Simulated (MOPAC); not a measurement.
MOPAC input (AM1):

```
AM1 1SCF CHARGE=1 GEO-OK AUX(PRECISION=9) THREADS=1
HBN

B    -0.00000000 1   -0.00000000 1   -0.81583100 1
N     0.00000000 1    0.00000000 1    0.38359500 1
H     0.00000000 1    0.00000000 1    1.39399100 1
```

From the output:

```
                                                       MOPAC v23.2.5 Linux

          FINAL HEAT OF FORMATION =        351.59489 KCAL/MOL =    1471.07304 KJ/MOL

          COSMO AREA              =         64.20 SQUARE ANGSTROMS
          COSMO VOLUME            =         46.45 CUBIC ANGSTROMS

          IONIZATION POTENTIAL    =         19.243180 EV
          HOMO LUMO ENERGIES (EV) =        -19.243-11.834
          NO. OF FILLED LEVELS    =          4
          MOLECULAR WEIGHT        =         25.8246         POINT GROUP:  C*v

          MOLECULAR DIMENSIONS (Angstroms)

            Atom       Atom       Distance
            H     3    B     1     2.20982
            H     3    B     1     0.00000
            B     1    N     2     0.00000

          SCF CALCULATIONS        =          1

   ATOM   CHEMICAL          X               Y               Z
  NUMBER   SYMBOL      (ANGSTROMS)     (ANGSTROMS)     (ANGSTROMS)

     1       B         -0.00000000  *  -0.00000000  *  -0.81583100  *
     2       N          0.00000000  *   0.00000000  *   0.38359500  *
     3       H          0.00000000  *   0.00000000  *   1.39399100  *

                             CARTESIAN COORDINATES

   1    B       -0.000000000    -0.000000000    -0.815831000
   2    N        0.000000000     0.000000000     0.383595000
   3    H        0.000000000     0.000000000     1.393991000

           Empirical Formula: H N B  =     3 atoms

      MOLECULAR POINT GROUP   :   C*v

                  EIGENVALUES
 -40.83915 -26.67983 -19.24318 -19.24318 -11.83411  -3.82855  -3.82855  -2.68817
   0.86822

              NET ATOMIC CHARGES AND DIPOLE CONTRIBUTIONS

  ATOM NO.   TYPE          CHARGE      No. of ELECS.   s-Pop       p-Pop
    1          B           0.856675        2.1433     0.88863     1.25469
    2          N          -0.324345        5.3243     1.48958     3.83477
    3          H           0.467671        0.5323     0.53233
 DIPOLE           X         Y         Z       TOTAL
 POINT-CHG.     0.000     0.000    -0.444     0.444
 HYBRID         0.000     0.000    -2.021     2.021
 SUM            0.000     0.000    -2.465     2.465

          ATOMIC ORBITAL ELECTRON POPULATIONS

     Atom    s        px        py        pz
    1  B   0.88863   0.54043   0.54043   0.17384
    2  N   1.48958   1.45957   1.45957   0.91563
    3  H   0.53233

 **********************
 *                    *
 * JOB ENDED NORMALLY *
 *                    *
 **********************

 == MOPAC DONE ==
```

The dipole moment of an ion depends on the origin.

The geometry given is a B3LYP-D3(BJ)/def2-TZVP minimum.
